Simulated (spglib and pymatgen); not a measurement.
Hg$_{3}$AsO$_{5}$ structure problem

Space group P2₁/c (No. 14); a = 7.024 Å, b = 9.126 Å, c = 10.603 Å, α = γ = 90.00°, β = 122.22°

```csv
atom,site,symmetry,x,y,z
Hg,4e,1,0.3400,0.1373,0.3458
Hg,4e,1,0.2276,0.4930,0.4853
Hg,4e,1,0.0416,0.3692,0.0537
As,4e,1,0.6988,0.2604,0.2110
O,4e,1,0.1395,0.1366,0.1154
O,4e,1,0.3337,0.7699,0.1420
O,4e,1,0.0454,0.8220,0.2439
O,4e,1,0.4864,0.3708,0.0768
O,4e,1,0.6497,0.0834,0.1455
```

Which reflections appear in the electron diffraction pattern down [210]?

one of each Friedel pair, out to 0.70 1/Å (kinematic intensities, thin crystal, no double diffraction; above 0.5 % of the strongest):

```csv
hkl,g (1/Å),d (Å),I (%)
002,0.223,4.485,15
1 -2 -1,0.262,3.813,0.5
1 -2 0,0.276,3.619,1.7
1 -2 1,0.330,3.032,43
1 -2 -3,0.358,2.793,36
1 -2 -4,0.442,2.264,9.5
004,0.446,2.243,1.4
1 -2 3,0.498,2.007,0.9
2 -4 -2,0.524,1.907,100
1 -2 -5,0.536,1.867,1.8
2 -4 0,0.553,1.810,48
2 -4 -4,0.587,1.705,30
1 -2 4,0.596,1.678,5.8
1 -2 -6,0.635,1.574,1.6
006,0.669,1.495,9.0
1 -2 5,0.698,1.433,1.6
```

Coordinates from mp-1203433 of the Materials Project (computed, not measured). Analysis: spglib and pymatgen, 0.01 Å.
